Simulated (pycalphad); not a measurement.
# Phase fractions of Ti-76.8W (at.%)

All values are pycalphad results on the COST 507 light-alloy database (1999) (1 atm), not direct measurements. These are 1990s assessments: newer ones move some temperatures and phases. Phase fractions are per mole of atoms. Kinetics are ignored, which matters at the lower temperatures.

```tsv
T (°C)	LIQUID	BCC_A2	HCP_A3
3177	1.000	-	-
2977	(withheld)	(withheld)	-
2777	0.245	0.755	-
2577	(withheld)	(withheld)	-
2377	0.021	0.979	-
577	-	1.000	-
377	-	0.937	0.063
```

Task: Complete the blanks.

Result: 
- 2977, LIQUID: 0.481
- 2977, BCC_A2: 0.519
- 2577, LIQUID: 0.128
- 2577, BCC_A2: 0.872

BCC_A2 is bcc; HCP_A3 is hcp.
